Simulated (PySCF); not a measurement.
Gas-phase reaction: 2 C₂F₄ + F₂ ⇌ 2 C₂F₅

Method: PySCF energies plus ideal-gas RRHO corrections (1 bar). † marks an energy on the PBE0/def2-TZVP geometry and frequencies. MP2 freezes the core. Open shells (unrestricted): C₂F₅ (multiplicity 2); the rest are closed-shell singlets. B3LYP is the form with VWN-RPA correlation. C₂F₅: computed as isolated molecules; such fragments, hydroxides, amides, oligomers or adducts are transient or little studied in the gas. MP2 isn't extrapolated to the basis-set limit; its ΔH°(298 K) is -509.6 kJ in def2-SVP and -479.6 kJ in def2-TZVPP. The harmonic model lacks anharmonicity and excited electronic states, which grow with temperature; levels with a mode under 35 cm⁻¹ are left out. Internal rotation in C₂F₅ is treated as a harmonic vibration of one conformer, which makes the entropy rough.

| level | ΔE electronic, kJ | ΔH°(298 K), kJ | ΔS°(298 K), J/K | ΔG°(1400 K), kJ |
|---|---|---|---|---|
| B3LYP/def2-TZVP† | -440 | -435 | -118 | -276 |
| HF/def2-TZVP† | -632 | -627 | -118 | -469 |
| MP2/def2-SVP† | -514 | -510 | -118 | -351 |
| MP2/def2-TZVPP† | -484 | -480 | -118 | -321 |
| PBE0/def2-QZVP† | -476 | -472 | -118 | -313 |
| LDA/def2-TZVP† | -461 | -456 | -118 | -298 |
ΔH° is lowest at HF/def2-TZVP† and highest at B3LYP/def2-TZVP†. No reference value is set beside these.
